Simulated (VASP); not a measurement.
# SrVO3: the relaxed cell at several levels, part 3 of 8

Aim: relax SrVO3 at several levels and hold each cell against experiment. The start is a cell from a database of measured crystal structures.

VASP 6.6.1, plane waves and PAW; the level of theory is named at each step.

So far. Step 2 (Magnetic order: ferromagnetic): The run ends ferromagnetic with a largest moment of 1.09 μB, and the mesh shows no gap. Step 3 (Magnetic order: antiferromagnetic, q = (0, 0, 1/2)): The energy lies +4.8 meV an atom from the first pattern. The run ends antiferromagnetic with a largest moment of 0.95 μB, and the mesh shows no gap.

**4. Magnetic order: antiferromagnetic, q = (1/2, 1/2, 1/2)**

Level of this step: LDA, DFT+U (V d 4 eV), spin-polarised from an antiferromagnetic start; plane waves and PAW (Sr_sv, V_sv, O) (VASP).

Next, a pattern with opposite moments, which needs a doubled cell; q is given in the reciprocal vectors of the primitive cell.

Input file INCAR:

```
SYSTEM = SrVO3
PREC = Accurate
ENCUT = 520
EDIFF = 1E-06
NELM = 100
ISMEAR = -1
SIGMA = 0.05
LREAL = .FALSE.
ALGO = Normal
GGA = CA
NBANDS = 56
ISPIN = 2
MAGMOM = 0 0 2 -2 0 0 0 0 0 0
LDAU = .TRUE.
LDAUTYPE = 2
LDAUL = -1 2 -1
LDAUU = 0 4 0
LDAUJ = 0 0 0
LDAUPRINT = 1
LASPH = .TRUE.
LMAXMIX = 4
LORBIT = 11
LWAVE = .FALSE.
LCHARG = .FALSE.
KPAR = 8
ISIF = 2
```

Input file POSCAR:

```
SrVO3
1.0
    7.6818000000      0.0000000000      0.0000000000
    3.8409000000      3.8409000000      0.0000000000
    3.8409000000      0.0000000000      3.8409000000
Sr V O
2 2 6
Direct
    0.7500000000      0.5000000000      0.5000000000
    0.2500000000      0.5000000000      0.5000000000
    0.0000000000      0.0000000000      0.0000000000
    0.5000000000      0.0000000000      0.0000000000
    0.2500000000      0.0000000000      0.0000000000
    0.7500000000      0.0000000000      0.0000000000
    0.7500000000      0.5000000000      0.0000000000
    0.2500000000      0.5000000000      0.0000000000
    0.7500000000      0.0000000000      0.5000000000
    0.2500000000      0.0000000000      0.5000000000
```

Input file KPOINTS:

```
Automatic mesh
0
Gamma
6 6 6
0 0 0
```

Potentials, in the order of the species: Sr_sv, V_sv and O (PBE family, release 64).

Run with:

```
$ mpirun -np 8 vasp_std
```

The program printed:

```text
[... set-up lines as in an earlier step ...]
 entering main loop
       N       E                     dE             d eps       ncg     rms          rms(c)
DAV:   1     0.880743592831E+03    0.88074E+03   -0.43774E+04  3584   0.154E+03
DAV:   2    -0.270171611998E+02   -0.90776E+03   -0.86029E+03  4008   0.448E+02
DAV:   3    -0.968609054009E+02   -0.69844E+02   -0.69108E+02  4152   0.132E+02
DAV:   4    -0.100012219678E+03   -0.31513E+01   -0.31356E+01  5976   0.212E+01
DAV:   5    -0.100085634019E+03   -0.73414E-01   -0.73370E-01  4736   0.291E+00    0.569E+01
DAV:   6    -0.807197820041E+02    0.19366E+02   -0.12091E+02  4696   0.722E+01    0.250E+01
DAV:   7    -0.802195260932E+02    0.50026E+00   -0.23670E+01  4248   0.384E+01    0.243E+01
DAV:   8    -0.792322536010E+02    0.98727E+00   -0.35757E+00  4384   0.135E+01    0.555E+00
DAV:   9    -0.792876502234E+02   -0.55397E-01   -0.31432E-01  4984   0.258E+00    0.249E+00
DAV:  10    -0.792557305060E+02    0.31920E-01   -0.82117E-02  3952   0.236E+00    0.786E-01
DAV:  11    -0.792544468493E+02    0.12837E-02   -0.14077E-02  4840   0.627E-01    0.373E-01
DAV:  12    -0.792544200029E+02    0.26846E-04   -0.60629E-03  4184   0.350E-01    0.181E-01
DAV:  13    -0.792543593043E+02    0.60699E-04   -0.36024E-04  4608   0.104E-01    0.968E-02
DAV:  14    -0.792543081830E+02    0.51121E-04   -0.11178E-04  4552   0.710E-02    0.331E-02
DAV:  15    -0.792543024188E+02    0.57642E-05   -0.22519E-05  4848   0.336E-02    0.962E-03
DAV:  16    -0.792543028569E+02   -0.43808E-06   -0.16719E-06  3072   0.754E-03
   1 F= -.79254303E+02 E0= -.79235112E+02  d E =-.383822E-01  mag=    -0.0000
```

Run time: 30 s. Hardware: 8 MPI ranks of Intel Xeon 6975P-C (Granite Rapids), shared host; peak memory 2.9 GiB.

Parts of OUTCAR (step 4):

```text
  LATTYP: Found a face centered cubic cell.
 ALAT       =     7.6818000000

The static configuration has the point symmetry O_h .

 Found     16 irreducible k-points:

   k-points           NKPTS =     16   k-points in BZ     NKDIM =     16   number of bands    NBANDS=     56

   dimension x,y,z NGX =    60 NGY =   40 NGZ =   40
   dimension x,y,z NGXF=   120 NGYF=   80 NGZF=   80

   ENCUT  =  520.0 eV  38.22 Ry    6.18 a.u.  14.28 10.10 10.10*2*pi/ulx,y,z

   NELECT =      82.0000    total number of electrons

atom =   3  type =  2  l = 2

 onsite density matrix

spin component  1

  0.3929  0.0000 -0.0000 -0.0000  0.0000
  0.0000  0.3929  0.0000  0.0000 -0.0000
 -0.0000  0.0000  0.3140 -0.0000 -0.0000
 -0.0000  0.0000 -0.0000  0.3929 -0.0000
  0.0000 -0.0000 -0.0000 -0.0000  0.3140

spin component  2

  0.1749 -0.0000 -0.0000  0.0000 -0.0000
 -0.0000  0.1749 -0.0000 -0.0000  0.0000
 -0.0000 -0.0000  0.2911 -0.0000 -0.0000
  0.0000 -0.0000 -0.0000  0.1749 -0.0000
 -0.0000  0.0000 -0.0000 -0.0000  0.2911

 occupancies and eigenvectors

  o =  0.1749  v =  0.0000  0.0000  0.0000  0.0000  0.0000  0.0000  0.2321 -0.0000 -0.9727  0.0000      0.0000  0.0000  0.0000  0.0000  0.0000  0.0000  0.0000  0.0000  0.0000  0.0000
  o =  0.1749  v =  0.0000  0.0000  0.0000  0.0000  0.0000  0.0000  0.9727 -0.0000  0.2321 -0.0000      0.0000  0.0000  0.0000  0.0000  0.0000  0.0000  0.0000  0.0000  0.0000  0.0000
  o =  0.1749  v =  0.0000  0.0000  0.0000  0.0000  0.0000  1.0000  0.0000  0.0000  0.0000  0.0000      0.0000  0.0000  0.0000  0.0000  0.0000  0.0000  0.0000  0.0000  0.0000  0.0000
  o =  0.2911  v =  0.0000  0.0000  0.0000  0.0000  0.0000  0.0000 -0.0000 -0.0088 -0.0000 -1.0000      0.0000  0.0000  0.0000  0.0000  0.0000  0.0000  0.0000  0.0000  0.0000  0.0000
  o =  0.2911  v =  0.0000  0.0000  0.0000  0.0000  0.0000  0.0000  0.0000  1.0000 -0.0000 -0.0088      0.0000  0.0000  0.0000  0.0000  0.0000  0.0000  0.0000  0.0000  0.0000  0.0000
  o =  0.3140  v =  0.0000  0.0000  0.0014  0.0000  1.0000  0.0000  0.0000  0.0000  0.0000  0.0000      0.0000  0.0000  0.0000  0.0000  0.0000  0.0000  0.0000  0.0000  0.0000  0.0000
  o =  0.3140  v =  0.0000 -0.0000 -1.0000  0.0000  0.0014  0.0000  0.0000  0.0000  0.0000  0.0000      0.0000  0.0000  0.0000  0.0000  0.0000  0.0000  0.0000  0.0000  0.0000  0.0000
  o =  0.3929  v =  0.0000 -0.3957  0.0000 -0.9184  0.0000  0.0000  0.0000  0.0000  0.0000  0.0000      0.0000  0.0000  0.0000  0.0000  0.0000  0.0000  0.0000  0.0000  0.0000  0.0000
  o =  0.3929  v =  0.0000  0.9184 -0.0000 -0.3957  0.0000  0.0000  0.0000  0.0000  0.0000  0.0000      0.0000  0.0000  0.0000  0.0000  0.0000  0.0000  0.0000  0.0000  0.0000  0.0000
  o =  0.3929  v =  1.0000  0.0000  0.0000  0.0000  0.0000  0.0000  0.0000  0.0000  0.0000  0.0000      0.0000  0.0000  0.0000  0.0000  0.0000  0.0000  0.0000  0.0000  0.0000  0.0000

atom =   4  type =  2  l = 2

 onsite density matrix

spin component  1

  0.1749 -0.0000  0.0000  0.0000 -0.0000
 -0.0000  0.1749 -0.0000 -0.0000 -0.0000
  0.0000 -0.0000  0.2911  0.0000  0.0000
  0.0000 -0.0000  0.0000  0.1749  0.0000
 -0.0000 -0.0000  0.0000  0.0000  0.2911

spin component  2

  0.3929  0.0000 -0.0000 -0.0000  0.0000
  0.0000  0.3929  0.0000 -0.0000 -0.0000
 -0.0000  0.0000  0.3140 -0.0000 -0.0000
 -0.0000 -0.0000 -0.0000  0.3929 -0.0000
  0.0000 -0.0000 -0.0000 -0.0000  0.3140

 occupancies and eigenvectors

  o =  0.1749  v =  1.0000  0.0000  0.0000  0.0000  0.0000  0.0000  0.0000  0.0000  0.0000  0.0000      0.0000  0.0000  0.0000  0.0000  0.0000  0.0000  0.0000  0.0000  0.0000  0.0000
  o =  0.1749  v =  0.0000  0.5356  0.0000  0.8445 -0.0000  0.0000  0.0000  0.0000  0.0000  0.0000      0.0000  0.0000  0.0000  0.0000  0.0000  0.0000  0.0000  0.0000  0.0000  0.0000
  o =  0.1749  v =  0.0000 -0.8445  0.0000  0.5356  0.0000  0.0000  0.0000  0.0000  0.0000  0.0000      0.0000  0.0000  0.0000  0.0000  0.0000  0.0000  0.0000  0.0000  0.0000  0.0000
  o =  0.2911  v =  0.0000  0.0000  0.9997 -0.0000  0.0237  0.0000  0.0000  0.0000  0.0000  0.0000      0.0000  0.0000  0.0000  0.0000  0.0000  0.0000  0.0000  0.0000  0.0000  0.0000
  o =  0.2911  v =  0.0000  0.0000 -0.0237  0.0000  0.9997  0.0000  0.0000  0.0000  0.0000  0.0000      0.0000  0.0000  0.0000  0.0000  0.0000  0.0000  0.0000  0.0000  0.0000  0.0000
  o =  0.3140  v =  0.0000  0.0000  0.0000  0.0000  0.0000  0.0000  0.0000  0.9999 -0.0000  0.0103      0.0000  0.0000  0.0000  0.0000  0.0000  0.0000  0.0000  0.0000  0.0000  0.0000
  o =  0.3140  v =  0.0000  0.0000  0.0000  0.0000  0.0000  0.0000  0.0000 -0.0103  0.0000  0.9999      0.0000  0.0000  0.0000  0.0000  0.0000  0.0000  0.0000  0.0000  0.0000  0.0000
  o =  0.3929  v =  0.0000  0.0000  0.0000  0.0000  0.0000  1.0000  0.0000  0.0000  0.0000  0.0000      0.0000  0.0000  0.0000  0.0000  0.0000  0.0000  0.0000  0.0000  0.0000  0.0000
  o =  0.3929  v =  0.0000  0.0000  0.0000  0.0000  0.0000  0.0000  0.3670 -0.0000 -0.9302  0.0000      0.0000  0.0000  0.0000  0.0000  0.0000  0.0000  0.0000  0.0000  0.0000  0.0000
  o =  0.3929  v =  0.0000  0.0000  0.0000  0.0000  0.0000  0.0000  0.9302 -0.0000  0.3670 -0.0000      0.0000  0.0000  0.0000  0.0000  0.0000  0.0000  0.0000  0.0000  0.0000  0.0000

 E-fermi :   5.9263

 spin component 1
 k-point     1 :       0.0000    0.0000    0.0000
  band No.  band energies     occupation
    ...
     39       3.9992      1.00000
     40       3.9992      1.00000
     41       5.0930      1.00000
     42       5.0930      1.00000
     43       5.0930      1.00000
     44       7.4478      0.00000
     45       7.4478      0.00000
     46       7.9072      0.00000
     47       7.9072      0.00000
     48       7.9072      0.00000
    ...

 k-point     2 :       0.1667    0.0000    0.0000
  band No.  band energies     occupation
    ...
     39       3.7776      1.00000
     40       3.9047      1.00000
     41       5.3577      0.99999
     42       5.4233      0.99996
     43       5.4233      0.99996
     44       7.7913      0.00000
     45       7.7991      0.00000
     46       7.7991      0.00000
     47       7.8116      0.00000
     48       7.8116      0.00000
    ...

 k-point     3 :       0.3333    0.0000    0.0000
  band No.  band energies     occupation
    ...
     39       3.3272      1.00000
     40       3.6553      1.00000
     41       5.8121      0.90752
     42       5.9238      0.51228
     43       5.9238      0.51228
     44       7.5220      0.00000
     45       7.5620      0.00000
     46       7.5620      0.00000
     47       8.6344      0.00000
     48       8.6344      0.00000
    ...

 k-point     4 :       0.5000    0.0000    0.0000
  band No.  band energies     occupation
    ...
     36       2.9959      1.00000
     37       3.0131      1.00000
     38       3.0131      1.00000
     39       3.3326      1.00000
     40       3.3344      1.00000
     41       6.0665      0.05706
     42       6.1702      0.00755
     43       6.1702      0.00755
     44       7.3432      0.00000
     45       7.3949      0.00000
    ...

  Total       -3.3333168     -3.3333168     -3.3333168     -0.0000000     -0.0000000      0.0000000
  in kB      -47.1257399    -47.1257399    -47.1257399     -0.0000000     -0.0000000      0.0000000
  external PRESSURE =     -47.1257399 kB  Pullay stress =       0.0000000 kB

  energy-cutoff  :      520.00
  volume of cell :      113.33
      direct lattice vectors                 reciprocal lattice vectors
     7.681800000  0.000000000  0.000000000     0.130177823 -0.130177823 -0.130177823
     3.840900000  3.840900000  0.000000000     0.000000000  0.260355646  0.000000000
     3.840900000  0.000000000  3.840900000     0.000000000  0.000000000  0.260355646

 POSITION                                       TOTAL-FORCE (eV/Angst)
 -----------------------------------------------------------------------------------
      9.60225      1.92045      1.92045         0.000000     -0.000000      0.000000
      5.76135      1.92045      1.92045         0.000000     -0.000000      0.000000
      0.00000      0.00000      0.00000        -0.000000     -0.000000      0.000000
      3.84090      0.00000      0.00000        -0.000000     -0.000000      0.000000
      1.92045      0.00000      0.00000        -0.000000     -0.000000      0.000000
      5.76135      0.00000      0.00000         0.000000     -0.000000      0.000000
      7.68180      1.92045      0.00000        -0.000000      0.000000      0.000000
      3.84090      1.92045      0.00000         0.000000      0.000000      0.000000
      7.68180      0.00000      1.92045        -0.000000      0.000000     -0.000000
      3.84090      0.00000      1.92045         0.000000     -0.000000     -0.000000
 -----------------------------------------------------------------------------------
    total drift:                               -0.000000      0.000000      0.000000

  FREE ENERGIE OF THE ION-ELECTRON SYSTEM (eV)
  ---------------------------------------------------
  free  energy   TOTEN  =       -79.2543028569 eV

  energy  without entropy=      -79.2159206439  energy(sigma->0) =      -79.23511175

 total charge
# of ion       s       p       d       tot
------------------------------------------
    1        1.997   5.740   0.228   7.966
    2        1.997   5.740   0.228   7.966
    3        2.297   6.370   2.877  11.544
    4        2.297   6.370   2.877  11.544
    5        1.550   3.468   0.000   5.018
    6        1.550   3.468   0.000   5.018
    7        1.550   3.468   0.000   5.018
    8        1.550   3.468   0.000   5.018
    9        1.550   3.468   0.000   5.018
   10        1.550   3.468   0.000   5.018
--------------------------------------------------
tot         17.889  45.029   6.211  69.129

 magnetization (x)
# of ion       s       p       d       tot
------------------------------------------
    1        0.000   0.000   0.000   0.000
    2        0.000   0.000   0.000   0.000
    3        0.005   0.007   0.698   0.710
    4       -0.005  -0.007  -0.698  -0.710
    5        0.000   0.000   0.000   0.000
    6        0.000   0.000   0.000   0.000
    7        0.000   0.000   0.000   0.000
    8        0.000   0.000   0.000   0.000
    9        0.000   0.000   0.000   0.000
   10        0.000   0.000   0.000   0.000
--------------------------------------------------
tot          0.000   0.000   0.000   0.000

[... 1 part as in an earlier step ...]

[... 6 further parts left out ...]
```

At this level the cell is under a tension of 4.7 GPa, so at these settings it is away from equilibrium.

Numbers from this step:

* SCF cycles: 16
* irreducible k-points: 16
* symmetry operations: 48
* free energy (TOTEN): -79.2543 eV
* energy at zero smearing: -79.2351 eV
* Fermi energy: 5.926 eV
* pressure: -4.713 GPa

Spin moment in the PAW sphere by atom:

| atom | spin moment in the PAW sphere (μB) |
| --- | --- |
| Sr1 | 0.000 |
| Sr2 | 0.000 |
| V3 | 0.710 |
| V4 | -0.710 |
| O5 | 0.000 |
| O6 | 0.000 |
| O7 | 0.000 |
| O8 | 0.000 |
| O9 | 0.000 |
| O10 | 0.000 |

The energy lies +23.5 meV an atom from the first pattern. The run ends antiferromagnetic with a largest moment of 0.71 μB, and the mesh shows no gap.

(Part 3 of 8 ends here.)

[Lines on the potential files, build, host, timing and source positions are cut from VASP's logs without a mark.]

[Logs are printed without paths, hosts, clocks, repeated set-up lines and the standing remarks that a program may print on its own settings, such as how far it seeks lower states.]

[Hosts, paths, dates, database ids (printed as entryN), source tags and the programs' standing remarks are cut or masked in the printed files.]

[A measured line is paired with the nearest computed mode of its activity, which favours agreement.]

[In band tables of VASP the shares of atoms and orbitals are scaled to a sum of 1 inside the atoms' spheres.]
